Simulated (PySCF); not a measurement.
Gas-phase reaction: 5 CH3CHF2 = 4 CHF2 + 2 HF + 2 C3H7 (i-propyl)

Computed with PySCF and rigid-rotor harmonic-oscillator thermochemistry at 1 bar. † marks an energy on the PBE0/def2-TZVP geometry and frequencies; other levels use their own. CCSD(T) freezes the core. 6-31G* has spherical d functions here. Open shells (unrestricted): CHF2 (multiplicity 2), C3H7 (i-propyl) (multiplicity 2); the rest are closed-shell singlets. B3LYP is the form with VWN-RPA correlation. CHF2: computed as isolated molecules; such fragments, hydroxides, amides, oligomers or adducts are transient or little studied in the gas. CCSD(T) isn't extrapolated to the basis-set limit.

CCSD(T)/def2-SVP† gives ΔH°(298 K) = 1181 kJ.

Task: What do ωB97X-V/def2-TZVP†, BLYP/def2-TZVP†, B3LYP/6-31G* give?

Result: ωB97X-V/def2-TZVP†: 1197 kJ; BLYP/def2-TZVP†: 1069 kJ; B3LYP/6-31G*: 1230 kJ. For scale, ΔH°(298 K) is 1181 kJ at this level, 1205 kJ at ωB97M-V/def2-TZVP†, and runs from 877 to 1508 kJ over the 19 levels computed.
